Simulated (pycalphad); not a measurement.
All values are pycalphad results on the COST 507 light-alloy database (1999) (1 atm), not direct measurements. These are 1990s assessments: newer ones move some temperatures and phases. Kinetics are ignored, which matters at the lower temperatures.

Al-3.73Zr (at.%): equilibrium cooling sequence

```json
[
 {"T (°C)": "1290.0", "phases above": "LIQUID", "phases below": "AL3ZR + LIQUID"},
 {"T (°C)": "660.7", "phases above": "AL3ZR + LIQUID", "phases below": "AL3ZR + FCC_A1"}
]
```

Changes were sought between steps of 75 K, so a narrower field can be missed.

Database names, with the compositions (at.%) that they take in these runs: AL3ZR: Al 75 Zr 25. FCC_A1 is fcc.
